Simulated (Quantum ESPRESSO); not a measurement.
Field gradients of LiMgH3 from PBE PAW (JTH datasets; density from pw.x of a modified build of Quantum ESPRESSO, gradients reconstructed from it by a script). The input of pw.x:

```
&CONTROL
  calculation = 'scf'
  prefix = 'x'
  pseudo_dir = './pseudo'
  outdir = './out'
  tprnfor = .true.
/
&SYSTEM
  ibrav = 0
  nat = 10
  ntyp = 3
  ecutwfc = 60
  ecutrho = 240
  occupations = 'fixed'
  nbnd = 20
/
&ELECTRONS
  conv_thr = 1e-11
/
ATOMIC_SPECIES
Li 6.940 Li.GGA_PBE-JTH.UPF
Mg 24.305 Mg.GGA_PBE-JTH.UPF
H 1.008 H.GGA_PBE-JTH.UPF
CELL_PARAMETERS angstrom
    2.462555225010     1.421756714198     4.414923000000
   -2.462555045002     1.421757025982     4.414923000000
   -0.000000180008    -2.843513740180     4.414923000000
ATOMIC_POSITIONS crystal
Li     0.289240000000     0.289240000000     0.289240000000
Li     0.789240000000     0.789240000000     0.789240000000
Mg     0.998317000000     0.998317000000     0.998317000000
Mg     0.498317000000     0.498317000000     0.498317000000
H      0.101850000000     0.701220000000     0.389170000000
H      0.389170000000     0.101850000000     0.701220000000
H      0.701220000000     0.389170000000     0.101850000000
H      0.889170000000     0.201220000000     0.601850000000
H      0.201220000000     0.601850000000     0.889170000000
H      0.601850000000     0.889170000000     0.201220000000
K_POINTS automatic
6 6 6 0 0 0
```
Geometry: a computed entry of the Materials Project; it was not checked against measured cells. It is LiMgH3 in R3c; whether this form has been observed was not checked. Stability against distortions was not tested.

Vzz is the sum of three terms, each taken along its main axis: the smooth valence density, the ions (nucleus and frozen core) with the augmentation charges of all other spheres, and the all-electron minus smooth density in the atom's own sphere. The split hangs on the datasets.  Cores are frozen. Against all-electron runs on small test molecules, this scheme's |Vzz| missed by −3 to +1 % on H. Mg had no test against all-electron runs.

| site | smooth valence density | ions and other spheres | own sphere | Vzz (a.u.) |
|---|---|---|---|---|
| Mg (atoms 3, 4) | 0.005 | -0.003 | ? | ? |
| H (atoms 5, 6, 7, 8, 9, 10) | -0.108 | 0.152 | ? | ? |

### Question
What belongs in the gaps?

### Answer

- Mg (atoms 3, 4), own sphere: 0.034
- Mg (atoms 3, 4), Vzz (a.u.): 0.037
- H (atoms 5, 6, 7, 8, 9, 10), own sphere: 0.000
- H (atoms 5, 6, 7, 8, 9, 10), Vzz (a.u.): 0.043
